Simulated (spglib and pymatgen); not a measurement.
**Y(SiPt)2: a form to analyse**

Consider the following.

```yaml
crystal:
  lattice:
    - [4.15982, 0.00000, 0.00000]
    - [0.00000, 4.15982, 0.00000]
    - [0.00000, 0.00000, 9.90822]
  atoms:
    - { symbol: Y, position: [0.00000, 0.50000, 0.25351] }
    - { symbol: Y, position: [0.50000, 0.00000, 0.74649] }
    - { symbol: Si, position: [0.00000, 0.00000, 0.50000] }
    - { symbol: Si, position: [0.50000, 0.50000, 0.50000] }
    - { symbol: Si, position: [0.00000, 0.50000, 0.86540] }
    - { symbol: Si, position: [0.50000, 0.00000, 0.13460] }
    - { symbol: Pt, position: [0.00000, 0.00000, 0.00000] }
    - { symbol: Pt, position: [0.50000, 0.50000, 0.00000] }
    - { symbol: Pt, position: [0.00000, 0.50000, 0.62466] }
    - { symbol: Pt, position: [0.50000, 0.00000, 0.37534] }
```

**Question.** Find the space group, the conventional cell and the occupied Wyckoff positions.

**Answer.** Tetragonal, point group 4/mmm, Pearson symbol tP10; the primitive cell holds 10 atoms. Sites, in one of the equivalent choices of origin:

Space group P4/nmm, origin choice 1 (No. 129); a = 4.1598 Å, b = 4.1598 Å, c = 9.9082 Å, α = 90.00°, β = 90.00°, γ = 90.00°

```csv
atom,site,symmetry,x,y,z
Y,2c,4mm,0.0000,0.5000,0.2535
Si,2b,-4m2,0.5000,0.5000,0.5000
Si,2c,4mm,0.5000,0.0000,0.1346
Pt,2a,-4m2,0.0000,0.0000,0.0000
Pt,2c,4mm,0.5000,0.0000,0.3753
```

Structure: Materials Project mp-1080646, relaxed with DFT. Worked out with spglib and pymatgen to 0.01 Å.
